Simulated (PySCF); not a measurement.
Gas-phase reaction: 2 HCl + c-Si₃H₆ + 2 O → 2 H₃SiOH + SiCl₂

Method: PySCF energies (xtb for GFN2) plus ideal-gas RRHO corrections (1 bar). † marks an energy on the PBE0/def2-TZVP geometry and frequencies; other levels use their own. CCSD(T) freezes the core. 6-31G* has spherical d functions here. Open shells (unrestricted): O (multiplicity 3, electronic degeneracy 9); the rest are closed-shell singlets. GFN2 has no spin-polarisation term. Spin-orbit splitting is ignored; it lowers the true energy and changes the entropy of O. c-Si₃H₆, H₃SiOH: computed as isolated molecules; such fragments, hydroxides, amides, oligomers or adducts are transient or little studied in the gas. CCSD(T) isn't extrapolated to the basis-set limit; its ΔH°(298 K) is -1153.4 kJ in def2-SVP and -1253.4 kJ in def2-TZVPP. The harmonic model lacks anharmonicity and excited electronic states, which grow with temperature; levels with a mode under 35 cm⁻¹ are left out. Internal rotation in H₃SiOH is treated as a harmonic vibration of one conformer, which makes the entropy rough.

```tsv
level	ΔE electronic, kJ	ΔH°(298 K), kJ	ΔS°(298 K), J/K	ΔG°(1600 K), kJ
CCSD(T)/def2-SVP†	-1186	-1153	-207	-790
CCSD(T)/def2-TZVPP†	-1286	-1253	-207	-890
GFN2-xTB	-2254	-2218	-217	-1840
HF/6-31G*	-878	-843	-200	-490
ωB97X-V/def2-TZVP†	-1309	-1276	-207	-913
```
ΔH° is lowest at GFN2-xTB and highest at HF/6-31G*. No reference value is set beside these.
